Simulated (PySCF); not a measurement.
BCl₂H₃O₂Si. Atoms are numbered in the order given.

```xyz
9

Si    -0.4075    -0.5169     0.2835
Cl    -0.7820     1.1505     1.5253
Cl    -1.6350    -0.3914    -1.3952
B      1.5537    -0.2777    -0.2020
O      2.1972     0.8581     0.1990
O      2.1956    -1.2337    -0.9278
H     -0.8400    -1.7299     1.0514
H      1.6001     1.4362     0.7183
H      3.1233    -0.9810    -1.1090
```

Coordinates come from a PBE-D3(BJ)/def2-SVP optimisation. This is a generated structure with no PubChem entry under its InChIKey; it may be hypothetical. One conformer was computed; it need not be the lowest.

Calculation: PBE-D3(BJ)/def2-SVP in PySCF.

Frequencies are harmonic and unscaled.

| mode | ν (cm⁻¹) | IR (km/mol) | moving atoms (share of kinetic energy) |
|---|---|---|---|
| 1 | 42 | 0.3 | O 76 %, Cl 17 % |
| 2 | 94 | 0.5 | Cl 52 %, O 32 %, Si 10 % |
| 3 | 133 | 8.3 | Cl 37 %, O 36 %, Si 14 %, H 8 % |
| 4 | 169 | 1.3 | Cl 68 %, Si 19 %, O 8 % |
| 5 | 272 | 2.7 | O 53 %, Cl 23 %, B 13 % |
| 6 | 354 | 9.1 | O 39 %, Si 34 %, H 14 % |
| 7 | 456 | 46.3 | B 37 %, H 24 %, Cl 17 %, Si 11 %, O 10 % |
| 8 | 489 | 69.6 | Si 37 %, Cl 27 %, B 18 %, H 15 % |
| 9 | 554 | 93.9 | Si 49 %, Cl 30 %, H 10 % |
| 10 | 583 | 38.4 | H 34 %, O 24 %, Si 21 %, B 13 % |
| 11 | 600 | 165.0 | H 59 %, O 18 %, B 16 % |
| 12 | 639 | 1.0 | H 78 %, B 12 %, O 10 % |
| 13 | 736 | 94.1 | H 82 %, Si 12 % |
| 14 | 777 | 112.0 | H 88 %, Si 8 % |
| 15 | 986 | 94.6 | H 58 %, O 40 % |
| 16 | 1024 | 131.9 | H 84 %, O 13 % |
| 17 | 1271 | 223.6 | B 57 %, O 24 %, H 18 % |
| 18 | 1439 | 206.5 | B 71 %, O 25 % |
| 19 | 2182 | 90.0 | H 96 % |
| 20 | 3635 | 115.7 | H 94 % |
| 21 | 3676 | 42.7 | H 94 % |
